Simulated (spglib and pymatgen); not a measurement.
```cif
data_B24Ba3Sm
_chemical_formula_sum 'Ba3 Sm1 B24'
_space_group_name_H-M_alt 'P4/mmm'
_space_group_IT_number 123
_space_group_name_Hall '-P 4 2'
_cell_length_a 4.23003
_cell_length_b 4.23003
_cell_length_c 16.94550
_cell_angle_alpha 90.000
_cell_angle_beta 90.000
_cell_angle_gamma 90.000
loop_
_atom_site_label
_atom_site_type_symbol
_atom_site_symmetry_multiplicity
_atom_site_Wyckoff_symbol
_atom_site_fract_x
_atom_site_fract_y
_atom_site_fract_z
_atom_site_occupancy
Ba1 Ba 2 g 0.00000 0.00000 0.24880 1
Ba2 Ba 1 b 0.00000 0.00000 0.50000 1
Sm1 Sm 1 a 0.00000 0.00000 0.00000 1
B1 B 8 t 0.20270 0.50000 0.12100 1
B2 B 8 t 0.20470 0.50000 0.37390 1
B3 B 2 h 0.50000 0.50000 0.19590 1
B4 B 2 h 0.50000 0.50000 0.44800 1
B5 B 2 h 0.50000 0.50000 0.29970 1
B6 B 2 h 0.50000 0.50000 0.04860 1
```

How many optical modes are there at Γ, of which symmetry, and which show in IR and Raman spectra?

Point group 4/mmm, 28 atoms in the primitive cell, 84 modes. Γ = 9A1g + 2A2g + 4B1g + 2B2g + 11Eg + 2A1u + 11A2u + 2B1u + 4B2u + 13Eu. Acoustic: A2u + Eu. IR active: 10A2u + 12Eu. Raman active: 9A1g + 4B1g + 2B2g + 11Eg. Silent: 2A2g + 2A1u + 2B1u + 4B2u. (Labels as in phonopy's character tables, standard setting.)

Structure: Materials Project mp-1228060, relaxed with DFT. Analysis: spglib and pymatgen, 0.01 Å.
